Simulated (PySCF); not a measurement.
Gas-phase reaction: 2 CH3SiH3 + C3H4 (allene) = 2 CH3SiH2 + C3H6 (cyclic)

Energies from PySCF (xtb for GFN2), thermal terms from the rigid-rotor harmonic-oscillator model, ideal gas at 1 bar. † marks an energy on the PBE0/def2-TZVP geometry and frequencies; other levels use their own. MP2 and CCSD(T) freeze the core. Open shells (unrestricted): CH3SiH2 (multiplicity 2); the rest are closed-shell singlets. GFN2 has no spin-polarisation term. B3LYP is the form with VWN-RPA correlation. CH3SiH2: computed as isolated molecules; such fragments, hydroxides, amides, oligomers or adducts are transient or little studied in the gas. MP2 isn't extrapolated to the basis-set limit; its ΔH°(298 K) is 161.6 kJ in def2-SVP and 183.1 kJ in def2-TZVPP. CCSD(T) isn't extrapolated to the basis-set limit; its ΔH°(298 K) is 181.6 kJ in def2-SVP and 199.1 kJ in def2-TZVPP. The harmonic model lacks anharmonicity and excited electronic states, which grow with temperature; levels with a mode under 35 cm⁻¹ are left out. Internal rotation in CH3SiH3, CH3SiH2 is treated as a harmonic vibration of one conformer, which makes the entropy rough.

```json
[
 {"level": "B3LYP/def2-TZVP†", "ΔE electronic, kJ": "195", "ΔH°(298 K), kJ": "212", "ΔS°(298 K), J/K": "19", "ΔG°(1000 K), kJ": "197"},
 {"level": "CCSD(T)/def2-TZVPP†", "ΔE electronic, kJ": "182", "ΔH°(298 K), kJ": "199", "ΔS°(298 K), J/K": "19", "ΔG°(1000 K), kJ": "184"},
 {"level": "GFN2-xTB", "ΔE electronic, kJ": "199", "ΔH°(298 K), kJ": "221", "ΔS°(298 K), J/K": "16", "ΔG°(1000 K), kJ": "212"},
 {"level": "MP2/def2-TZVPP†", "ΔE electronic, kJ": "166", "ΔH°(298 K), kJ": "183", "ΔS°(298 K), J/K": "19", "ΔG°(1000 K), kJ": "168"},
 {"level": "PBE0/def2-SVP†", "ΔE electronic, kJ": "133", "ΔH°(298 K), kJ": "150", "ΔS°(298 K), J/K": "19", "ΔG°(1000 K), kJ": "135"},
 {"level": "PBE0/def2-TZVP", "ΔE electronic, kJ": "146", "ΔH°(298 K), kJ": "163", "ΔS°(298 K), J/K": "19", "ΔG°(1000 K), kJ": "148"},
 {"level": "LDA/def2-TZVP†", "ΔE electronic, kJ": "160", "ΔH°(298 K), kJ": "178", "ΔS°(298 K), J/K": "19", "ΔG°(1000 K), kJ": "163"}
]
```
ΔH° is lowest at PBE0/def2-SVP† and highest at GFN2-xTB. No reference value is set beside these.
